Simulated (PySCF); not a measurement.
Vertical excitations of a molecule C2H4F2Si from TDA-PBE/def2-SVPD in PySCF 2.14.0, as energy in eV (oscillator strength): 6.11 (0.002), 6.54 (0.135), 6.74 (0.003), 6.93 (0.003), 7.36 (0.221), 7.39 (0.007), 7.64 (0.017), 7.65 (0.024), 7.70 (0.000), 7.83 (0.000). Lowest triplet (TDA): 4.21 eV. Coordinates come from a TPSSh-D3(BJ)/def2-SVP optimisation. Other conformers were not sampled.

Question: Which structure fits?
A) C=C[SiH](F)F
B) F/C=C\[SiH2]F
C) F/C=C(/F)[SiH3]
D) C=C(F)[SiH2]F

Answer: B, F/C=C\[SiH2]F
